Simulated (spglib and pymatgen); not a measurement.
```cif
data_Fe4Ru8Y6
_chemical_formula_sum 'Y6 Fe4 Ru8'
_space_group_name_H-M_alt 'P-1'
_space_group_IT_number 2
_space_group_name_Hall '-P 1'
_cell_length_a 5.20079
_cell_length_b 5.24156
_cell_length_c 13.10312
_cell_angle_alpha 88.811
_cell_angle_beta 89.251
_cell_angle_gamma 62.082
loop_
_atom_site_label
_atom_site_type_symbol
_atom_site_symmetry_multiplicity
_atom_site_Wyckoff_symbol
_atom_site_fract_x
_atom_site_fract_y
_atom_site_fract_z
_atom_site_occupancy
Y1 Y 2 i 0.33400 0.33210 0.79090 1
Y2 Y 2 i 0.00270 0.99660 0.12560 1
Y3 Y 2 i 0.33410 0.33410 0.54140 1
Fe1 Fe 1 e 0.50000 0.50000 0.00000 1
Fe2 Fe 2 i 0.16400 0.16830 0.33360 1
Fe3 Fe 1 c 0.00000 0.50000 0.00000 1
Ru1 Ru 2 i 0.66230 0.16960 0.33070 1
Ru2 Ru 2 i 0.32860 0.33560 0.16300 1
Ru3 Ru 1 b 0.00000 0.00000 0.50000 1
Ru4 Ru 1 d 0.50000 0.00000 0.00000 1
Ru5 Ru 2 i 0.16520 0.66760 0.33330 1
```

Task: How many optical modes are there at Γ, of which symmetry, and which show in IR and Raman spectra?

Result: Point group -1, 18 atoms in the primitive cell, 54 modes. Γ = 21Ag + 33Au. Acoustic: 3Au. IR active: 30Au. Raman active: 21Ag. Silent: none. (Labels as in phonopy's character tables, standard setting.)

Task: Which tensor components does the point group allow?

Result: 
```
Property                                                                                                                                             Value
------------------------  --------------------------------------------------------------------------------------------------------------------------------
Point group                                                                                                                                             -1
Centre of inversion                                                                                                                                    yes
Chiral (Sohncke) group                                                                                                                                  no
Spontaneous polarisation                                                                                                                         forbidden
Dielectric tensor                                                                                     6 independent; non-zero ε11, ε22, ε33, ε23, ε13, ε12
Piezoelectric tensor                                                                                                                              all zero
Elastic tensor            21 independent; non-zero C11, C12, C13, C14, C15, C16, C22, C23, C24, C25, C26, C33, C34, C35, C36, C44, C45, C46, C55, C56, C66
```

(Cartesian frame: a along x, b in the xy plane; Voigt indices.)

Structure: Materials Project mp-1216267, relaxed with DFT. (spglib and pymatgen; tolerance 0.01 Å.)
